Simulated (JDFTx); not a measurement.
System: ZrHg(001) (P4/mmm bulk; lattice of mp-2510, not re-optimised at this level), 1x1 cell of 3 atoms in 3 planes (Hg outermost, slab composition ZrHg2), area 9.91 Å² a face, 4.2 Å between the outermost planes in a cell 20.3 Å high; k mesh 8×8×1, Fermi width 0.01 Ha, no spin polarisation. Whether this polymorph is the ambient one wasn't checked. Neither spin polarisation nor a larger cell was tried.

Profiles through the double layer of this slab, charged, in linear PCM (GLSSA13), water, 2 M NaF; PBE, GBRV ultrasoft potentials, plane waves to 20/100 Ha, a modified build of JDFTx. z is the height above the outermost atoms, φ the plane-averaged electrostatic potential energy of an electron (zero in the bulk liquid), ρ_b the bound charge of solvent and ions, s the cavity shape function (0 in the solid, 1 in the liquid).

```tsv
z (Å)	n (e/Å³)	s	φ (eV)	ρ_b (10⁻³ e/Å³)
0.83	0.2371	0.00	-1.703	0.00
1.29	0.0626	0.00	-0.964	0.02
1.74	0.0181	0.00	-0.217	-0.46
2.19	0.0057	0.11	-0.001	0.65
2.64	0.0019	0.68	0.006	1.81
3.09	0.0007	0.99	0.005	0.74
3.54	0.0002	1.00	0.004	0.27
3.99	0.0001	1.00	0.004	0.10
4.44	0.0000	1.00	0.003	0.04
4.89	0.0000	1.00	0.002	0.02
5.35	0.0000	1.00	0.002	0.01
5.80	0.0000	1.00	0.002	0.00
6.25	0.0000	1.00	0.001	0.00
6.70	0.0000	1.00	0.001	0.00
7.15	0.0000	1.00	0.001	0.00
7.60	0.0000	1.00	0.001	0.00
```

Is the electrode positively or negatively charged, and roughly by how much?

Negatively: σ = -2.3 μC/cm² per face. The liquid's bound charge is of the opposite sign overall, and far from the surface φ decays with the screening length (2.1 Å).
